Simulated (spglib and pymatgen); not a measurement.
Sm(NiAs)2: one structure

This cell was written in a non-standard basis with a shifted origin.

```cif
data_As4Ni4Sm2
_chemical_formula_sum 'As4 Ni4 Sm2'
_space_group_name_H-M_alt 'P 1'
_space_group_IT_number 1
_cell_length_a 5.89680
_cell_length_b 10.22063
_cell_length_c 4.16967
_cell_angle_alpha 65.923
_cell_angle_beta 135.000
_cell_angle_gamma 106.767
loop_
_space_group_symop_operation_xyz
  'x, y, z'
loop_
_atom_site_label
_atom_site_type_symbol
_atom_site_fract_x
_atom_site_fract_y
_atom_site_fract_z
_atom_site_occupancy
As1 As 0.59322 0.53441 0.70168 1
As2 As 0.09322 0.27707 0.95902 1
As3 As 0.09322 0.90574 0.83035 1
As4 As 0.59322 0.90574 0.83035 1
Ni1 Ni 0.09322 0.02458 0.21151 1
Ni2 Ni 0.59322 0.40574 0.33035 1
Ni3 Ni 0.09322 0.40574 0.33035 1
Ni4 Ni 0.59322 0.78690 0.44919 1
Sm1 Sm 0.59322 0.15803 0.07806 1
Sm2 Sm 0.09322 0.65345 0.58264 1
```

### Question
What is the symmetry of this crystal? Give space group, standard cell and sites.

### Answer
Tetragonal, point group 4/mmm, Pearson symbol tP10; the primitive cell holds 10 atoms. Sites, in one of the equivalent choices of origin:

Space group P4/nmm, origin choice 1 (No. 129); a = 4.1697 Å, b = 4.1697 Å, c = 9.3314 Å, α = 90.00°, β = 90.00°, γ = 90.00°

| atom | site | symmetry | x | y | z |
|---|---|---|---|---|---|
| Sm | 2c | 4mm | 0.0000 | 0.5000 | 0.2477 |
| Ni | 2a | -4m2 | 0.0000 | 0.0000 | 0.0000 |
| Ni | 2c | 4mm | 0.5000 | 0.0000 | 0.3812 |
| As | 2b | -4m2 | 0.5000 | 0.5000 | 0.5000 |
| As | 2c | 4mm | 0.5000 | 0.0000 | 0.1287 |

Coordinates from mp-1079033 of the Materials Project (computed, not measured). Worked out with spglib and pymatgen to 0.01 Å.
